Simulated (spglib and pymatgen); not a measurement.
Simulated powder pattern, Cu Kα, λ = 1.54184 Å (kinematic, ideal powder, no thermal factors, no anomalous dispersion; the 14 strongest lines at most, above 1 %, up to 2θ = 90°):

```
2θ (°)  I/Imax (%)
------  ----------
19.32           18
27.46           15
30.78          100
33.80           65
39.23           12
46.36           57
48.55           10
50.67           24
52.73           38
65.90           22
76.15           17
79.45           22
81.09           10
84.35           17
```

Question: Which structure gives this pattern?
A. Rb2PdSe2, Immm (No. 71), a = 3.8058 Å, b = 7.6628 Å, c = 10.1648 Å, α = β = γ = 90.00°
B. BiPdSe, P2₁3 (No. 198), a = b = c = 6.4957 Å, α = β = γ = 90.00°
C. Bi2Pd3Se2, C2/m (No. 12), a = 11.8848 Å, b = 8.5341 Å, c = 8.4965 Å, α = γ = 90.00°, β = 133.55°
D. Pd(Se3Br)2, P-1 (No. 2), a = 4.5952 Å, b = 7.6662 Å, c = 8.0845 Å, α = 66.06°, β = 86.15°, γ = 80.40°

Answer: B, BiPdSe, P2₁3 (No. 198), a = b = c = 6.4957 Å, α = β = γ = 90.00°

Other candidates: Rb2PdSe2, DFT-relaxed, Materials Project mp-1069771; Bi2Pd3Se2, DFT-relaxed, Materials Project mp-1103697; Pd(Se3Br)2, DFT-relaxed, Materials Project mp-568146.

Structure: Materials Project mp-1095370, relaxed with DFT. Worked out with spglib and pymatgen to 0.01 Å.
